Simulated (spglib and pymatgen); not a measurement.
**CsPSO₂ structure problem**

This cell was written in a non-standard basis with a shifted origin.

```xyz
20
Lattice="2.1925 7.8905 0.0000 3.6786 0.0302 8.0408 4.3353 -0.0302 -8.0408" Properties=species:S:1:pos:R:3 pbc="T T T"
Cs     5.5976     5.1207    -3.8384
Cs     6.1497     7.4500     1.6278
Cs     6.7860     1.0309    -2.2125
Cs     2.7688     3.6493     0.0019
O      4.2244     2.2361    -6.5200
O      3.2710     0.7542    -4.6465
O      5.4292     2.1167     0.7658
O      5.3305     2.4441     4.3094
O      6.2839     3.9260     2.4359
O      5.8106     0.8533    -5.1579
O      3.7442     3.8269     2.9473
O      4.1257     2.5635    -2.9764
P      5.1009     3.9026     3.5769
P      4.4540     0.7776    -5.7875
P      3.0052     1.6108    -3.2659
P      6.5497     3.0694     1.0553
S      6.2181     7.1800    -7.0105
S      5.5292     5.3906     4.7999
S      2.4379     0.3172    -1.8901
S      7.1170     4.3630    -0.3205
```

### Question
What is the symmetry of this crystal? Give space group, standard cell and sites.

### Answer
Triclinic, point group -1, Pearson symbol aP20; the primitive cell holds 20 atoms. Sites, in one of the equivalent choices of origin:

Space group P-1 (No. 2); a = 8.014 Å, b = 8.189 Å, c = 8.842 Å, α = 83.42°, β = 65.42°, γ = 74.47°

| atom | site | symmetry | x | y | z |
|---|---|---|---|---|---|
| Cs | 2i | 1 | 0.6616 | 0.3537 | 0.1601 |
| Cs | 2i | 1 | 0.1409 | 0.1654 | 0.6377 |
| P | 2i | 1 | 0.2195 | 0.1958 | 0.0823 |
| P | 2i | 1 | 0.5728 | 0.0914 | 0.7687 |
| S | 2i | 1 | 0.1517 | 0.3838 | 0.2344 |
| S | 2i | 1 | 0.3229 | 0.7440 | 0.4024 |
| O | 2i | 1 | 0.0887 | 0.1865 | 0.0040 |
| O | 2i | 1 | 0.5175 | 0.0292 | 0.2673 |
| O | 2i | 1 | 0.2570 | 0.0106 | 0.1734 |
| O | 2i | 1 | 0.5687 | 0.8007 | 0.0596 |

Coordinates from mp-1105710 of the Materials Project (computed, not measured). By spglib and pymatgen, symprec 0.01 Å.
